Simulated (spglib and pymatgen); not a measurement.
Space group Fm-3m (No. 225); a = b = c = 9.439 Å, α = β = γ = 90.00°

| atom | site | symmetry | x | y | z |
|---|---|---|---|---|---|
| Cs | 8c | -43m | 0.2500 | 0.2500 | 0.2500 |
| Na | 4b | m-3m | 0.5000 | 0.5000 | 0.5000 |
| Sr | 4a | m-3m | 0.0000 | 0.0000 | 0.0000 |
| F | 24e | 4m.m | 0.0000 | 0.0000 | 0.2545 |

Q: List the spots of the zero-order Laue zone for the beam along [011].

A: one of each Friedel pair, out to 0.52 1/Å (kinematic intensities, thin crystal, no double diffraction; above 0.5 % of the strongest):

| hkl | g (1/Å) | d (Å) | I (%) |
|---|---|---|---|
| 1 1 -1 | 0.184 | 5.449 | 4.2 |
| 1 -1 1 | 0.184 | 5.449 | 4.2 |
| 200 | 0.212 | 4.719 | 5.0 |
| 0 2 -2 | 0.300 | 3.337 | 66 |
| 3 1 -1 | 0.351 | 2.846 | 1.9 |
| 3 -1 1 | 0.351 | 2.846 | 1.9 |
| 2 2 -2 | 0.367 | 2.725 | 35 |
| 2 -2 2 | 0.367 | 2.725 | 35 |
| 400 | 0.424 | 2.360 | 100 |
| 1 3 -3 | 0.462 | 2.165 | 1.4 |
| 1 -3 3 | 0.462 | 2.165 | 1.4 |
| 4 2 -2 | 0.519 | 1.927 | 24 |
| 4 -2 2 | 0.519 | 1.927 | 24 |

The structure is the DFT-relaxed one (GGA, GGA+U or r2SCAN) of Materials Project entry mp-989574. (spglib and pymatgen; tolerance 0.01 Å.)
